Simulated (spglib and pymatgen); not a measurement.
```cif
data_Ir2Mg2O12Sm4
_chemical_formula_sum 'Sm4 Mg2 Ir2 O12'
_space_group_name_H-M_alt 'P21/c'
_space_group_IT_number 14
_space_group_name_Hall '-P 2ybc'
_cell_length_a 5.42801
_cell_length_b 5.76019
_cell_length_c 9.48535
_cell_angle_alpha 90.000
_cell_angle_beta 124.674
_cell_angle_gamma 90.000
loop_
_atom_site_label
_atom_site_type_symbol
_atom_site_symmetry_multiplicity
_atom_site_Wyckoff_symbol
_atom_site_fract_x
_atom_site_fract_y
_atom_site_fract_z
_atom_site_occupancy
Sm1 Sm 4 e 0.26883 0.43191 0.24910 1
Mg1 Mg 2 a 0.00000 0.00000 0.00000 1
Ir1 Ir 2 d 0.50000 0.00000 0.50000 1
O1 O 4 e 0.24928 0.69833 0.05444 1
O2 O 4 e 0.36585 0.20083 0.05486 1
O3 O 4 e 0.14628 0.03407 0.25217 1
```

**Question.** Compute the powder pattern for Cu Kα radiation (λ = 1.54184 Å).

**Answer.** Simulated powder pattern, Cu Kα, λ = 1.54184 Å (kinematic, ideal powder, no thermal factors, no anomalous dispersion; the 30 strongest lines at most, above 1 %, up to 2θ = 90°):

```
2θ (°)  I/Imax (%)                hkl
------  ----------  -----------------
19.15           47              (011)
19.89           32              (100)
19.97           12           (-1 0 2)
25.24           13              (110)
25.30           13           (-1 1 2)
31.05           40              (020)
32.20          100              (111)
32.30           99           (-1 1 3)
33.00           49           (-2 0 2)
33.16           18              (021)
37.19           10           (-1 2 2)
38.48           22           (-2 1 3)
45.95           37           (-2 2 2)
46.57           27              (004)
47.09         10.0              (023)
47.45          8.3           (-2 2 1)
47.52          8.2           (-2 2 3)
51.07          8.1              (211)
51.83           11              (130)
51.87           11           (-1 3 2)
55.97          8.9              (131)
56.04          9.0           (-1 3 3)
57.03           18              (024)
58.13           12              (202)
58.38           33  (-3 1 1)+(-2 0 6)
58.56           21           (-3 1 5)
67.38           10              (222)
67.61           10           (-2 2 6)
77.17          8.8              (115)
77.33          8.8           (-1 1 7)
```

Coordinates from mp-980108 of the Materials Project (computed, not measured). By spglib and pymatgen, symprec 0.01 Å.
